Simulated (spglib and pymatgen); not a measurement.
**EuPb: one structure**

The cell below is in an arbitrary setting: basis, origin, orientation and order of atoms are not standard.

```
CELL_PARAMETERS angstrom
      1.84937     2.64618    -2.11033
      2.72170    -1.27905    -6.26778
     -1.08682     5.36688    -1.27190
ATOMIC_POSITIONS crystal
  Eu 0.46752 0.63630 0.28393
  Pb 0.46752 0.13630 0.28393
```

Question: Reduce this cell to its standard setting and name the space group.

Answer: Tetragonal, point group 4/mmm, Pearson symbol tP2; the primitive cell holds 2 atoms. Sites, in one of the equivalent choices of origin:

Space group P4/mmm (No. 123); a = b = 4.090 Å, c = 3.857 Å, α = β = γ = 90.00°

```tsv
atom	site	symmetry	x	y	z
Eu	1a	4/mmm	0.0000	0.0000	0.0000
Pb	1d	4/mmm	0.5000	0.5000	0.5000
```

The structure is the DFT-relaxed one (GGA, GGA+U or r2SCAN) of Materials Project entry mp-20394. Analysis: spglib and pymatgen, 0.01 Å.
